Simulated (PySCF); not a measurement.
Gas-phase reaction: 3 Br₂ + 4 BH + 2 F → 2 BBr₃ + 2 BH₂F

Energies from PySCF (xtb for GFN2), thermal terms from the rigid-rotor harmonic-oscillator model, ideal gas at 1 bar. † marks an energy on the PBE0/def2-TZVP geometry and frequencies; other levels use their own. CCSD(T) freezes the core. 6-31G* has spherical d functions here. Open shells (unrestricted): F (multiplicity 2); the rest are closed-shell singlets. GFN2 has no spin-polarisation term. Spin-orbit splitting is ignored; it lowers the true energy and changes the entropy of F. B3LYP is the form with VWN-RPA correlation. Br: all electrons, no relativistic terms. BH₂F: computed as isolated molecules; such fragments, hydroxides, amides, oligomers or adducts are transient or little studied in the gas. CCSD(T) isn't extrapolated to the basis-set limit.

```tsv
level	ΔH°(298 K), kJ
B3LYP/6-31G*	-3108
CCSD(T)/def2-SVP†	-3050
CCSD(T)/def2-TZVPP†	-3024
GFN2-xTB	-3040
HF/6-31G*	[?]
HF/def2-TZVP†	-2665
PBE/def2-SVP	-3295
PBE0/def2-QZVP†	[?]
LDA/def2-TZVP†	[?]
ωB97M-V/def2-TZVP†	-3089
ωB97X-V/def2-TZVP†	[?]
```

Task: Complete the blanks.

Result: 
- HF/6-31G*, ΔH°(298 K), kJ: -2723
- PBE0/def2-QZVP†, ΔH°(298 K), kJ: -3142
- LDA/def2-TZVP†, ΔH°(298 K), kJ: -3537
- ωB97X-V/def2-TZVP†, ΔH°(298 K), kJ: -3110
